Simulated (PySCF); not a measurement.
Gas-phase reaction: 3 WOCl4 → 2 WCl6 + WO3

Computed with PySCF and rigid-rotor harmonic-oscillator thermochemistry at 1 bar. † marks an energy on the PBE0/def2-TZVP geometry and frequencies. MP2 and CCSD(T) freeze the core. All species are closed-shell singlets. W: scalar-relativistic def2 core potential, no spin-orbit coupling. MP2 isn't extrapolated to the basis-set limit. CCSD(T) isn't extrapolated to the basis-set limit. Warning, large T1 diagnostic: WCl6, WO3, WOCl4 (CCSD(T)/def2-SVP†).

PBE/def2-TZVP† gives ΔH°(298 K) = 455 kJ.

**Question.** What do CCSD(T)/def2-SVP†, MP2/def2-SVP†, PBE0/def2-SVP† give?

**Answer.** CCSD(T)/def2-SVP†: 501 kJ; MP2/def2-SVP†: 512 kJ; PBE0/def2-SVP†: 493 kJ. For scale, ΔH°(298 K) is 455 kJ at this level, 544 kJ at ωB97M-V/def2-TZVP†, and runs from 363 to 653 kJ over the 17 levels computed.
